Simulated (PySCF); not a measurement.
Gas-phase reaction: ZnBr2 + 2 H2 ⇌ ZnH2 + 2 HBr

Energies from PySCF, thermal terms from the rigid-rotor harmonic-oscillator model, ideal gas at 1 bar. † marks an energy on the PBE0/def2-TZVP geometry and frequencies; other levels use their own. CCSD(T) freezes the core. 6-31G* has spherical d functions here. All species are closed-shell singlets. B3LYP is the form with VWN-RPA correlation. Br, Zn: all electrons, no relativistic terms. ZnH2: computed as isolated molecules; such fragments, hydroxides, amides, oligomers or adducts are transient or little studied in the gas. CCSD(T) isn't extrapolated to the basis-set limit; its ΔH°(298 K) is 256.2 kJ in def2-SVP and 246.1 kJ in def2-TZVPP. The harmonic model lacks anharmonicity and excited electronic states, which grow with temperature; levels with a mode under 35 cm⁻¹ are left out. Soft modes under 120 cm⁻¹ make the harmonic entropy rough for ZnBr2.

ΔH° and ΔS° at 298 K: B3LYP/6-31G* 299 kJ, 36 J/K; B3LYP/def2-TZVP† 248 kJ, 37 J/K; CCSD(T)/def2-TZVPP† 246 kJ, 37 J/K; HF/6-31G* 313 kJ, 36 J/K; M06-2X/def2-TZVP† 304 kJ, 37 J/K.

Task: With the heat capacities included, give log10 K (1 bar) at 500, 800, 1000, 2000, 2500 K from B3LYP/6-31G*, B3LYP/def2-TZVP†, CCSD(T)/def2-TZVPP†, HF/6-31G*, M06-2X/def2-TZVP†.

Result: 
```csv
T (K),B3LYP/6-31G*,B3LYP/def2-TZVP†,CCSD(T)/def2-TZVPP†,HF/6-31G*,M06-2X/def2-TZVP†
500,-29.5,-24.1,-23.9,-31.0,-29.9
800,-18.0,-14.6,-14.5,-18.9,-18.2
1000,-14.2,-11.5,-11.4,-14.9,-14.4
2000,-6.6,-5.3,-5.2,-6.9,-6.7
2500,-5.0,-4.0,-3.9,-5.3,-5.2
```
